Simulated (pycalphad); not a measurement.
**Effect of Ta content in Al-Ta**

Source of the numbers: pycalphad with the COST 507 light-alloy database (1999); pressure 1 atm. The database dates from 1999; later assessments differ in places, in temperatures and in the compounds included. Amounts are mole fractions of atoms.

```tsv
alloy	liquidus (°C)	first solid	solidus (°C)	phases at 727 °C
Al-45.82Ta (wt.%)	1544	AL3M_D022	661	liquid 0.55, AL3M_D022 0.45
Al-65.94Ta (wt.%)	1626	AL3M_D022	661	AL3M_D022 0.90, liquid 0.10
Al-77.24Ta (wt.%)	1589	AL3M_D022	1553	AL3TA2_L 0.57, AL3M_D022 0.43
Al-84.48Ta (wt.%)	1556	SIGMA	1547	AL3TA2_L 0.75, SIGMA 0.25
Al-93.22Ta (wt.%)	2137	bcc	1750	SIGMA 1.00
```

Database names, with the compositions (at.%) that they take in these runs: AL3M_D022: Al 75 Ta 25; AL3TA2_L: Al 60 Ta 40; SIGMA: Ta 57-72 Al 28-43.
